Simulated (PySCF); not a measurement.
Gas-phase reaction: GeHF3 + H ⇌ GeH2F2 + F

Energies from PySCF, thermal terms from the rigid-rotor harmonic-oscillator model, ideal gas at 1 bar. † marks an energy on the PBE0/def2-TZVP geometry and frequencies; other levels use their own. MP2 freezes the core. 6-31G* has spherical d functions here. Open shells (unrestricted): H (multiplicity 2), F (multiplicity 2, electronic degeneracy 6); the rest are closed-shell singlets. Spin-orbit splitting is ignored; it lowers the true energy and changes the entropy of F. Ge: all electrons, no relativistic terms. GeHF3, GeH2F2: computed as isolated molecules; such fragments, hydroxides, amides, oligomers or adducts are transient or little studied in the gas. MP2 isn't extrapolated to the basis-set limit; its ΔH°(298 K) is 211.9 kJ in def2-SVP and 227.0 kJ in def2-TZVPP. The harmonic model lacks anharmonicity and excited electronic states, which grow with temperature; levels with a mode under 35 cm⁻¹ are left out.

ΔH° and ΔS° at 298 K: HF/6-31G* 105 kJ, 29 J/K; M06-2X/def2-TZVP† 208 kJ, 28 J/K; MP2/def2-SVP† 212 kJ, 28 J/K; PBE0/def2-SVP† 183 kJ, 28 J/K.

**Question.** With the heat capacities included, give log10 K (1 bar) at 500, 800, 1000, 1800, 2500 K from HF/6-31G*, M06-2X/def2-TZVP†, MP2/def2-SVP†, PBE0/def2-SVP†.

**Answer.** 
```csv
T (K),HF/6-31G*,M06-2X/def2-TZVP†,MP2/def2-SVP†,PBE0/def2-SVP†
500,-9.5,-20.3,-20.7,-17.7
800,-5.5,-12.3,-12.5,-10.6
1000,-4.2,-9.6,-9.8,-8.3
1800,-1.9,-5.0,-5.1,-4.2
2500,-1.1,-3.3,-3.4,-2.8
```
